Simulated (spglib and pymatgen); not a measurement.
Space group Fd-3m, origin choice 1 (No. 227); a = 10.632 Å, b = 10.632 Å, c = 10.632 Å, α = 90.00°, β = 90.00°, γ = 90.00°

```json
[
 {"atom": "Zn", "site": "16d", "symmetry": ".-3m", "x": "0.6250", "y": "0.6250", "z": "0.6250"},
 {"atom": "Hg", "site": "16c", "symmetry": ".-3m", "x": "0.1250", "y": "0.1250", "z": "0.1250"},
 {"atom": "O", "site": "8a", "symmetry": "-43m", "x": "0.0000", "y": "0.0000", "z": "0.0000"},
 {"atom": "F", "site": "48f", "symmetry": "2.mm", "x": "0.0000", "y": "0.0000", "z": "0.2995"}
]
```

**Question.** Which reflections appear in the electron diffraction pattern down [011]?

**Answer.** one of each Friedel pair, out to 0.53 1/Å (kinematic intensities, thin crystal, no double diffraction; above 0.5 % of the strongest):

| hkl | g (1/Å) | d (Å) | I (%) |
|---|---|---|---|
| 1 1 -1 | 0.163 | 6.138 | 2.5 |
| 1 -1 1 | 0.163 | 6.138 | 2.5 |
| 3 1 -1 | 0.312 | 3.206 | 1.2 |
| 3 -1 1 | 0.312 | 3.206 | 1.2 |
| 2 2 -2 | 0.326 | 3.069 | 100 |
| 2 -2 2 | 0.326 | 3.069 | 100 |
| 400 | 0.376 | 2.658 | 34 |
| 1 3 -3 | 0.410 | 2.439 | 9.0 |
| 1 -3 3 | 0.410 | 2.439 | 9.0 |
| 4 2 -2 | 0.461 | 2.170 | 0.7 |
| 4 -2 2 | 0.461 | 2.170 | 0.7 |
| 5 1 -1 | 0.489 | 2.046 | 4.8 |
| 5 -1 1 | 0.489 | 2.046 | 4.8 |
| 3 3 -3 | 0.489 | 2.046 | 0.5 |
| 3 -3 3 | 0.489 | 2.046 | 0.5 |
| 0 4 -4 | 0.532 | 1.879 | 86 |

The structure is the DFT-relaxed one (GGA, GGA+U or r2SCAN) of Materials Project entry mp-17972. (spglib and pymatgen; tolerance 0.01 Å.)
